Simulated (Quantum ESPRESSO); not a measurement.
**Input and output of a self-consistent single point for BP (P6_3mc, 4 atoms in the cell) (Quantum ESPRESSO)**

Method: LDA (PZ), GBRV 1.5 ultrasoft (LDA) pseudopotentials (plane waves; Quantum ESPRESSO).

This input was run:

```fortran
&CONTROL
    calculation = 'scf'
    prefix = 'bp'
    outdir = './tmp/'
    pseudo_dir = './'
    verbosity = 'high'
    tprnfor = .true.
    tstress = .true.
/
&SYSTEM
    ibrav = 0
    nat = 4
    ntyp = 2
    ecutwfc = 40
    ecutrho = 200
    occupations = 'fixed'
    nbnd = 16
/
&ELECTRONS
    conv_thr = 1.0d-8
/
ATOMIC_SPECIES
B     10.8100  b_lda_v1.4.uspp.F.UPF
P     30.9738  p_lda_v1.5.uspp.F.UPF
ATOMIC_POSITIONS {crystal}
B     0.6666666667    0.3333333333    0.5004100000
B     0.3333333333    0.6666666667    0.0004100000
P     0.6666666667    0.3333333333    0.8745900000
P     0.3333333333    0.6666666667    0.3745900000
K_POINTS {automatic}
10 10 5  0 0 0
CELL_PARAMETERS {angstrom}
   3.1883199334     0.0000000000     0.0000000000
  -1.5941599667     2.7611660577     0.0000000000
   0.0000000000     0.0000000000     5.2900700000
```

Output (repeated stretches shortened):

```
     Message from routine setup:
     using ibrav=0 with symmetry is DISCOURAGED, use correct ibrav instead
     G-vector sticks info
     --------------------
     sticks:   dense  smooth     PW     G-vecs:    dense   smooth      PW
     Sum         499     397    121                15099    10721    1811

     bravais-lattice index     =            0
     lattice parameter (alat)  =       6.0251  a.u.
     unit-cell volume          =     314.2769 (a.u.)^3
     number of atoms/cell      =            4
     number of atomic types    =            2
     number of electrons       =        16.00
     number of Kohn-Sham states=           16
     kinetic-energy cutoff     =      40.0000  Ry
     charge density cutoff     =     200.0000  Ry
     scf convergence threshold =      1.0E-08
     mixing beta               =       0.7000
     number of iterations used =            8  plain     mixing
     Exchange-correlation=  SLA  PZ   NOGX NOGC
                           (   1   1   0   0   0   0   0)

     crystal axes: (cart. coord. in units of alat)
               a(1) = (   1.000000   0.000000   0.000000 )
               a(2) = (  -0.500000   0.866025   0.000000 )
               a(3) = (   0.000000   0.000000   1.659203 )

     reciprocal axes: (cart. coord. in units 2 pi/alat)
               b(1) = (  1.000000  0.577350 -0.000000 )
               b(2) = (  0.000000  1.154701  0.000000 )
               b(3) = (  0.000000 -0.000000  0.602699 )

     ./b_lda_v1.4.uspp.F.UPF
     Pseudo is Ultrasoft + core correction, Zval =  3.0
     Using radial grid of  781 points,  4 beta functions with:
     Q(r) pseudized with  8 coefficients,  rinner =    1.100   1.100   1.100

     ./p_lda_v1.5.uspp.F.UPF
     Pseudo is Ultrasoft + core correction, Zval =  5.0
     Using radial grid of  903 points,  6 beta functions with:
     Q(r) pseudized with  8 coefficients,  rinner =    1.300   1.300   1.300
                                                       1.300   1.300

     atomic species   valence    mass     pseudopotential
     B                 3.00    10.81000     B ( 1.00)
     P                 5.00    30.97380     P ( 1.00)

     12 Sym. Ops. (no inversion) found ( 6 have fractional translation)

   Cartesian axes

     site n.     atom                  positions (alat units)
         1        B      tau(   1) = (   0.5000000   0.2886751   0.8302818  )
         2        B      tau(   2) = (  -0.0000000   0.5773503   0.0006803  )
         3        P      tau(   3) = (   0.5000000   0.2886751   1.4511224  )
         4        P      tau(   4) = (  -0.0000000   0.5773503   0.6215209  )

   Crystallographic axes

     site n.     atom                  positions (cryst. coord.)
         1        B      tau(   1) = (  0.6666667  0.3333333  0.5004100  )
         2        B      tau(   2) = (  0.3333333  0.6666667  0.0004100  )
         3        P      tau(   3) = (  0.6666667  0.3333333  0.8745900  )
         4        P      tau(   4) = (  0.3333333  0.6666667  0.3745900  )

     number of k points=    42
                       cart. coord. in units 2pi/alat
        k(    1) = (   0.0000000   0.0000000   0.0000000), wk =   0.0040000
        k(    2) = (   0.0000000   0.0000000   0.1205398), wk =   0.0080000
        k(    3) = (   0.0000000   0.0000000   0.2410796), wk =   0.0080000
   [... 39 lines left out ...]

     Dense  grid:    15099 G-vectors     FFT dimensions: (  27,  27,  48)

     Smooth grid:    10721 G-vectors     FFT dimensions: (  25,  25,  48)

     Initial potential from superposition of free atoms

     starting charge      15.9992, renormalised to      16.0000

     Self-consistent Calculation

     iteration #  1     ecut=    40.00 Ry     beta= 0.70
     Davidson diagonalization with overlap

---- Real-time Memory Report at c_bands before calling an iterative solver
            87 MiB given to the printing process from OS
            32 MiB allocation reported by mallinfo(arena+hblkhd)
------------------
     ethr =  1.00E-02,  avg # of iterations =  5.1

     total energy              =     -43.92793161 Ry
     estimated scf accuracy    <       0.34053235 Ry

     iteration #  2     ecut=    40.00 Ry     beta= 0.70
     Davidson diagonalization with overlap

---- Real-time Memory Report at c_bands before calling an iterative solver
           113 MiB given to the printing process from OS
            47 MiB allocation reported by mallinfo(arena+hblkhd)
------------------
     ethr =  2.13E-03,  avg # of iterations =  2.2

     total energy              =     -44.00019069 Ry
     estimated scf accuracy    <       0.07794361 Ry

     iteration #  3     ecut=    40.00 Ry     beta= 0.70
     Davidson diagonalization with overlap

---- Real-time Memory Report at c_bands before calling an iterative solver
           116 MiB given to the printing process from OS
            47 MiB allocation reported by mallinfo(arena+hblkhd)
------------------
     ethr =  4.87E-04,  avg # of iterations =  2.1

     total energy              =     -44.01621247 Ry
     estimated scf accuracy    <       0.00122804 Ry

   [... 2 blocks of this kind left out ...]

     iteration #  6     ecut=    40.00 Ry     beta= 0.70
     Davidson diagonalization with overlap

---- Real-time Memory Report at c_bands before calling an iterative solver
           117 MiB given to the printing process from OS
            48 MiB allocation reported by mallinfo(arena+hblkhd)
------------------
     ethr =  3.46E-09,  avg # of iterations =  6.0

     total energy              =     -44.01668500 Ry
     estimated scf accuracy    <       0.00000003 Ry

     iteration #  7     ecut=    40.00 Ry     beta= 0.70
     Davidson diagonalization with overlap

---- Real-time Memory Report at c_bands before calling an iterative solver
           117 MiB given to the printing process from OS
            48 MiB allocation reported by mallinfo(arena+hblkhd)
------------------
     ethr =  1.58E-10,  avg # of iterations =  4.3

     End of self-consistent calculation

          k = 0.0000 0.0000 0.0000 (  1317 PWs)   bands (ev):

    -6.3851  -3.1423   0.0055   7.2519   7.2519   8.9239   9.3617   9.3617
    12.0774  12.0774  12.5248  12.5677  15.0913  15.0913  17.1357  18.6013

     occupation numbers
     1.0000   1.0000   1.0000   1.0000   1.0000   1.0000   1.0000   1.0000
     0.0000   0.0000   0.0000   0.0000   0.0000   0.0000   0.0000   0.0000

          k = 0.0000 0.0000 0.1205 (  1328 PWs)   bands (ev):

    -6.2084  -3.8044   0.9913   7.3918   7.3918   7.6406   9.0407   9.0407
    12.3830  12.3830  12.6558  12.9856  14.7178  14.7178  17.5462  19.1261

     occupation numbers
     1.0000   1.0000   1.0000   1.0000   1.0000   1.0000   1.0000   1.0000
     0.0000   0.0000   0.0000   0.0000   0.0000   0.0000   0.0000   0.0000

   [... 40 blocks of this kind left out ...]

     highest occupied, lowest unoccupied level (ev):     9.3617   10.4119

!    total energy              =     -44.01668501 Ry
     estimated scf accuracy    <          4.2E-10 Ry

     The total energy is the sum of the following terms:
     one-electron contribution =      13.36084448 Ry
     hartree contribution      =       2.56029088 Ry
     xc contribution           =     -17.97508844 Ry
     ewald contribution        =     -41.96273193 Ry

     convergence has been achieved in   7 iterations

     Forces acting on atoms (cartesian axes, Ry/au):

     atom    1 type  1   force =     0.00000000    0.00000000   -0.00015298
     atom    2 type  1   force =    -0.00000000   -0.00000000   -0.00015298
     atom    3 type  2   force =     0.00000000   -0.00000000    0.00015298
     atom    4 type  2   force =    -0.00000000   -0.00000000    0.00015298

     Total force =     0.000306     Total SCF correction =     0.000003

          total   stress  (Ry/bohr**3)                   (kbar)     P=      -44.15
  -0.00029915   0.00000000   0.00000000          -44.01        0.00        0.00
   0.00000000  -0.00029915   0.00000000            0.00      -44.01        0.00
  -0.00000000  -0.00000000  -0.00030199           -0.00       -0.00      -44.42

   JOB DONE.
```

The run converged in 7 iterations.

The starting cell comes from a database of computed structures (which also holds hypothetical and non-ambient phases and stackings), without a prior relaxation at this level. With a pressure of about -4 GPa the cell is away from its equilibrium volume at this level. Another mesh or the band path of this cell gives a smaller gap, so this value is not converged in the mesh.
